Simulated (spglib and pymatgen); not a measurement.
The cell below is in an arbitrary setting: basis, origin, orientation and order of atoms are not standard.

```
CELL_PARAMETERS angstrom
     -4.14334     0.00000     0.00000
      6.21501    -3.58824     8.38383
     -2.07167     3.58824     8.38383
ATOMIC_POSITIONS crystal
  Eu 0.07712 0.85559 0.15362
  Eu 0.82712 0.60559 0.90362
  Eu 0.32712 0.10559 0.40362
  Eu 0.57712 0.35559 0.65362
  P  0.61879 0.06392 0.69529
  P  0.03545 0.14725 0.11195
  P  0.53545 0.64725 0.61195
  P  0.11879 0.56392 0.19529
  Pd 0.28545 0.39725 0.36195
  Pd 0.36879 0.81392 0.44529
  Pd 0.78545 0.89725 0.86195
  Pd 0.86879 0.31392 0.94529
```

**Question.** Find the space group, the conventional cell and the occupied Wyckoff positions.

**Answer.** Hexagonal, point group 6/mmm, Pearson symbol hP6; the primitive cell holds 6 atoms. Sites, in one of the equivalent choices of origin:

Space group P6₃/mmc (No. 194); a = 4.143 Å, b = 4.143 Å, c = 8.384 Å, α = 90.00°, β = 90.00°, γ = 120.00°

| atom | site | symmetry | x | y | z |
|---|---|---|---|---|---|
| Eu | 2a | -3m. | 0.0000 | 0.0000 | 0.0000 |
| P | 2d | -6m2 | 0.6667 | 0.3333 | 0.2500 |
| Pd | 2c | -6m2 | 0.3333 | 0.6667 | 0.2500 |

The structure is the DFT-relaxed one (GGA, GGA+U or r2SCAN) of Materials Project entry mp-20706. Analysis: spglib and pymatgen, 0.01 Å.
